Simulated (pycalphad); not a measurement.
## Phase fractions of Al-4.751Cu-0.4935Zn (wt.%)

CALPHAD calculation (pycalphad, COST 507 light-alloy database (1999)), 1 atm. These are 1990s assessments: newer ones move some temperatures and phases. The system is extrapolated from its subsystems; higher-order compounds may be missing. Phase fractions are per mole of atoms. Diffusion is slow at the low end, where real alloys seldom reach equilibrium.

| T (K) | liquid | fcc | ALCU_THETA |
|---|---|---|---|
| 925 | 1.000 | - | - |
| 875 | 0.128 | 0.872 | - |
| 825 | - | 1.000 | - |
| 775 | - | 0.987 | 0.013 |
| 725 | - | 0.967 | 0.033 |
| 675 | - | 0.955 | 0.045 |
| 625 | - | 0.948 | 0.052 |
| 575 | - | 0.943 | 0.057 |
| 525 | - | 0.940 | 0.060 |
| 475 | - | 0.939 | 0.061 |
| 425 | - | 0.938 | 0.062 |
| 375 | - | 0.938 | 0.062 |

Database names, with the compositions (at.%) that they take in these runs: ALCU_THETA: Al 67 Cu 32.
